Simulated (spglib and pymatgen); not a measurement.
## Sm2Bi structure problem

Space group I4/mmm (No. 139); a = 4.573 Å, b = 4.573 Å, c = 17.838 Å, α = 90.00°, β = 90.00°, γ = 90.00°

```csv
atom,site,symmetry,x,y,z
Sm,4e,4mm,0.0000,0.0000,0.3210
Sm,4c,mmm.,0.0000,0.5000,0.0000
Bi,4e,4mm,0.0000,0.0000,0.1389
```

Task: Which reflections appear in the electron diffraction pattern down [100]?

Result: one of each Friedel pair, out to 0.55 1/Å (kinematic intensities, thin crystal, no double diffraction; above 0.5 % of the strongest):

```
hkl     g (1/Å)  d (Å)  I (%)
------  -------  -----  -----
002       0.112  8.919    2.3
004       0.224  4.460    0.9
011       0.226  4.430    1.5
0 1 -1    0.226  4.430    1.5
006       0.336  2.973     92
015       0.355  2.813     19
0 1 -5    0.355  2.813     19
020       0.437  2.287    100
008       0.448  2.230    9.1
017       0.449  2.226     13
0 1 -7    0.449  2.226     13
024       0.491  2.035    0.7
0 2 -4    0.491  2.035    0.7
019       0.550  1.819    4.0
0 1 -9    0.550  1.819    4.0
```

Coordinates from mp-1206229 of the Materials Project (computed, not measured). Worked out with spglib and pymatgen to 0.01 Å.
